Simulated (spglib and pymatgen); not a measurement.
Space group P-1 (No. 2); a = 5.0783 Å, b = 8.6043 Å, c = 8.9953 Å, α = 100.74°, β = 103.80°, γ = 94.62°

```json
[
 {"atom": "Li", "site": "2i", "symmetry": "1", "x": "0.3558", "y": "0.8673", "z": "0.0100"},
 {"atom": "Li", "site": "2i", "symmetry": "1", "x": "0.3150", "y": "0.5700", "z": "0.4283"},
 {"atom": "H", "site": "2i", "symmetry": "1", "x": "0.4040", "y": "0.1756", "z": "0.7024"},
 {"atom": "H", "site": "2i", "symmetry": "1", "x": "0.3636", "y": "0.0978", "z": "0.3493"},
 {"atom": "H", "site": "2i", "symmetry": "1", "x": "0.0026", "y": "0.5435", "z": "0.8291"},
 {"atom": "H", "site": "2i", "symmetry": "1", "x": "0.1542", "y": "0.6247", "z": "0.1731"},
 {"atom": "H", "site": "2i", "symmetry": "1", "x": "0.6912", "y": "0.2954", "z": "0.2565"},
 {"atom": "H", "site": "2i", "symmetry": "1", "x": "0.4968", "y": "0.3885", "z": "0.1522"},
 {"atom": "P", "site": "2i", "symmetry": "1", "x": "0.1001", "y": "0.2304", "z": "0.4912"},
 {"atom": "P", "site": "2i", "symmetry": "1", "x": "0.0342", "y": "0.0731", "z": "0.7675"},
 {"atom": "N", "site": "2i", "symmetry": "1", "x": "0.1624", "y": "0.0909", "z": "0.3501"},
 {"atom": "N", "site": "2i", "symmetry": "1", "x": "0.1963", "y": "0.1691", "z": "0.6617"},
 {"atom": "O", "site": "2i", "symmetry": "1", "x": "0.2931", "y": "0.3792", "z": "0.5084"},
 {"atom": "O", "site": "2i", "symmetry": "1", "x": "0.7963", "y": "0.2419", "z": "0.4521"},
 {"atom": "O", "site": "2i", "symmetry": "1", "x": "0.1673", "y": "0.8274", "z": "0.1701"},
 {"atom": "O", "site": "2i", "symmetry": "1", "x": "0.2656", "y": "0.0298", "z": "0.8872"},
 {"atom": "O", "site": "2i", "symmetry": "1", "x": "0.1808", "y": "0.5182", "z": "0.1993"},
 {"atom": "O", "site": "2i", "symmetry": "1", "x": "0.6523", "y": "0.3271", "z": "0.1536"}
]
```

Question: How many optical modes are there at Γ, of which symmetry, and which show in IR and Raman spectra?

Answer: Point group -1, 36 atoms in the primitive cell, 108 modes. Γ = 54Ag + 54Au. Acoustic: 3Au. IR active: 51Au. Raman active: 54Ag. Silent: none. (Labels as in phonopy's character tables, standard setting.)

The structure is the DFT-relaxed one (GGA, GGA+U or r2SCAN) of Materials Project entry mp-1203183. Analysis: spglib and pymatgen, 0.01 Å.
